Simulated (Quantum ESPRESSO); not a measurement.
Refining one setting for TePO5 (P1, 28 atoms in the cell)

```yaml
crystal:
  lattice:
    - [7.48093, 0.00000, 0.00000]
    - [0.00000, 6.53083, 0.00000]
    - [0.00000, 0.00000, 7.39114]
  atoms:
    - { symbol: Te, position: [0.86810, 0.75471, 0.24973] }
    - { symbol: Te, position: [0.13750, 0.24535, 0.74428] }
    - { symbol: Te, position: [0.63055, 0.24392, 0.74890] }
    - { symbol: Te, position: [0.36634, 0.75728, 0.24268] }
    - { symbol: P, position: [0.87115, 0.25712, 0.35850] }
    - { symbol: P, position: [0.13379, 0.74926, 0.63930] }
    - { symbol: P, position: [0.62993, 0.74739, 0.86377] }
    - { symbol: P, position: [0.37437, 0.24451, 0.13547] }
    - { symbol: O, position: [0.95945, 0.75070, 0.52440] }
    - { symbol: O, position: [0.04899, 0.23630, 0.48461] }
    - { symbol: O, position: [0.55106, 0.26087, 0.01857] }
    - { symbol: O, position: [0.44585, 0.74483, 0.98016] }
    - { symbol: O, position: [0.88203, 0.25420, 0.82750] }
    - { symbol: O, position: [0.12165, 0.74872, 0.16948] }
    - { symbol: O, position: [0.61648, 0.75308, 0.33131] }
    - { symbol: O, position: [0.38411, 0.25363, 0.67865] }
    - { symbol: O, position: [0.87334, 0.44010, 0.23179] }
    - { symbol: O, position: [0.13113, 0.56270, 0.75953] }
    - { symbol: O, position: [0.63899, 0.56771, 0.73448] }
    - { symbol: O, position: [0.37028, 0.43532, 0.25956] }
    - { symbol: O, position: [0.36609, 0.06246, 0.27092] }
    - { symbol: O, position: [0.62100, 0.94045, 0.73554] }
    - { symbol: O, position: [0.12403, 0.92555, 0.76595] }
    - { symbol: O, position: [0.86657, 0.06622, 0.23982] }
    - { symbol: O, position: [0.79306, 0.74738, 0.98665] }
    - { symbol: O, position: [0.21224, 0.24961, 0.01068] }
    - { symbol: O, position: [0.70123, 0.25065, 0.49334] }
    - { symbol: O, position: [0.28069, 0.75002, 0.51440] }
```

Method: LDA (PZ), GBRV 1.5 ultrasoft (LDA) pseudopotentials (plane waves; Quantum ESPRESSO).

The starting cell comes from a database of computed structures (which also holds hypothetical and non-ambient phases and stackings), without a prior relaxation at this level. Its atoms were displaced at random from the sites of space group no. 62. Spin-orbit coupling is off. In the base run, with a pressure of about 4 GPa the cell is away from its equilibrium volume at this level. In the base run, forces exceed 1 eV/Å.

Held fixed: occupations = smearing; smearing = mp; degauss = 0.0099958 Ry; potentials = {Te: te_lda_v1.uspp.F.UPF, P: p_lda_v1.5.uspp.F.UPF, O: o_lda_v1.2.uspp.F.UPF}; K_POINTS = automatic 3 3 3 0 0 0; conv_thr = 1e-09 Ry. Moved along with it: ecutrho.

ΔF is the free energy per atom less that of the last row (80 Ry).

```
ecutwfc  ΔF (meV/atom)  pressure (GPa)  largest force (eV/Å)  gap on the mesh (eV)  plane waves  iterations
-------  -------------  --------------  --------------------  --------------------  -----------  ----------
16 Ry           6380.5         -199.13                 5.742                     –         2641          15
20 Ry           2246.3          -95.51                 6.804                 0.176         3690          16
24 Ry            708.1          -37.75                 5.686                 0.193         4859          17
28 Ry            197.4          -11.07                 5.778                 0.196         6114          16
32 Ry             48.2           -0.26                 5.843                 0.195         7475          17
36 Ry             14.4            3.35                 5.823                 0.195         8915          18
40 Ry              9.7            4.16                 5.822                 0.195        10420          18
46 Ry              8.2            4.03                 5.820                 0.195        12866          18
52 Ry              4.7            3.94                 5.819                 0.195        15450          18
60 Ry             1.60            4.08                 5.817                 0.195        19166          18
70 Ry             1.03            4.14                 5.816                 0.195        24144          18
80 Ry             0.00            4.05                 5.816                 0.195        29488          18
```

Pressure within 1 GPa of the last row: from ecutwfc = 36 Ry on; the one before it is off by 4.3 GPa. The value it settles on is 4.0 GPa at this level of theory and with the other settings as held.

The gap is read on the k-point mesh of the run and can differ from the gap over the whole zone at this level.
